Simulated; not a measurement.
Worked example: self-consistent single point of Y (P-3m1, 2 atoms in the cell) in the unnamed code.

Computed with PBE, harder PAW files (source: dft) (plane waves; the unnamed code).

The change in words: lattice scaled by 0.98; basis.ecutwfc: 30.9 Ry → 21.7 Ry; hamiltonian.pseudopotentials: {kind: paw} (the program's default PAW files) → {kind: paw, source: dft}. Reference geometry:
```xyz
2
Lattice="1.8195 -3.1515 0.0000 1.8195 3.1515 0.0000 0.0000 0.0000 5.7128" Properties=species:S:1:pos:R:3 pbc="T T T"
Y      1.8195     1.0505     1.4782
Y      1.8195    -1.0505     4.2846
```

Reference input (self-consistent single point, DFT, PBE, plane waves, PAW files): basis.ecutwfc = 30.9 Ry; kpoints.mp_grid.grid = 10 10 6; hamiltonian.xc = pbe; hamiltonian.pseudopotentials = {kind: paw} (the program's default PAW files); scf.occupations.method = gaussian; scf.occupations.width = 0.0073 Ry. This run's input differs from it in these lines:

Input for the unnamed code:
```diff
@@ -3,5 +3,5 @@
   lattice:
-    - [1.819525, -3.151510, 0.000000]
-    - [1.819525, 3.151510, 0.000000]
-    - [0.000000, 0.000000, 5.712810]
+    - [1.783134, -3.088480, 0.000000]
+    - [1.783134, 3.088480, 0.000000]
+    - [0.000000, 0.000000, 5.598554]
   atoms:
@@ -10,3 +10,3 @@
 basis:
-  ecutwfc: 30.9 Ry
+  ecutwfc: 21.7 Ry
 kpoints:
@@ -17,4 +17,4 @@
   pseudopotentials:
-    paw: { folder: ./paw }
     kind: paw
+    source: dft
 scf:
```

Log, with long lists cut:

```
SCF iter   1: F=—  HF=-7698.400913 eV  |F-HF|=—  |Δ(HF+E_count)|=         —  Δρ=1.40e-2  dr2=1.94e-1  ethr=3.10e-3  ⟨swp⟩=5.1  Hψ=5002  notcnv=0
all-band conjugate gradients solve this SCF's bands
preconditioner: auto → Kerker (q_TF=auto, 2.298 Å⁻¹)
SCF iter   2: F=—  HF=-7698.369827 eV  |F-HF|=—  |Δ(HF+E_count)|=   3.11e-2  Δρ=8.92e-3  dr2=7.97e-2  ethr=8.82e-4  ⟨swp⟩=2.0  Hψ=1814  notcnv=0  defer=8
SCF iter   3: F=—  HF=-7698.353317 eV  |F-HF|=—  |Δ(HF+E_count)|=   1.65e-2  Δρ=1.79e-3  dr2=1.38e-3  ethr=3.62e-4  ⟨swp⟩=2.2  Hψ=1908  notcnv=0  defer=8
SCF iter   4: F=—  HF=-7698.353248 eV  |F-HF|=—  |Δ(HF+E_count)|=   6.89e-5  Δρ=3.16e-4  dr2=5.44e-5  ethr=6.29e-6  ⟨swp⟩=2.0  Hψ=1838  notcnv=0  defer=8
SCF iter   5: F=—  HF=-7698.353276 eV  |F-HF|=—  |Δ(HF+E_count)|=   2.81e-5  Δρ=5.29e-5  dr2=9.98e-7  ethr=2.47e-7  ⟨swp⟩=2.8  Hψ=1922  notcnv=0  defer=8
SCF iter   6: F=-7698.353276 eV  HF=-7698.353276 eV  |F-HF|=7.71e-9  |Δ(HF+E_count)|=   5.76e-7  Δρ=8.02e-6  dr2=2.77e-8  ethr=4.55e-10  ⟨swp⟩=5.5  Hψ=5120  notcnv=0
SCF 1 converged in 6 iterations: F = -7698.353276 eV  dr2 = 2.77e-8
Free energy (F): -7698.353276 eV
Internal energy: -7698.337443 eV  (E = F + TS)
E sigma→0 (E₀):  -7698.345360 eV
Entropy (-TS):   -0.015833 eV (-7.917 meV/atom)
Fermi energy:    10.228832 eV
--- Forces (eV/Å), atoms counted from 1 ---
  atom   1  Y      0.00000000    -0.00000000    -0.20703083
  atom   2  Y     -0.00000000     0.00000000     0.20703083
--- Stress (GPa, compression-positive) ---
        3.107031      -0.000000      -0.000000
       -0.000000       3.107031      -0.000000
       -0.000000      -0.000000       2.217361
  P = ⅓ Tr σ = 2.8105 GPa (28.105 kbar)
  The stress holds the Pulay correction. Without it, at fixed plane waves, as pw.x and ABINIT print it: P = 1.0111 GPa
```

The run converged in 6 iterations. Against the reference run the pressure goes from 0.11 to 2.81 GPa and the largest force goes from 0.181 to 0.207 eV/Å.

The starting cell has typed, rounded lattice constants, without a prior relaxation at this level. Its lattice was rescaled by up to half a per cent. One atom was moved a little off its site on purpose. For this run, on top of that: lattice scaled by 0.98. The unnamed code's pressure includes its estimate of the finite-basis (Pulay) stress. Without the estimate this run gives 1.01 GPa. The cutoff lies below the one recommended for these files.
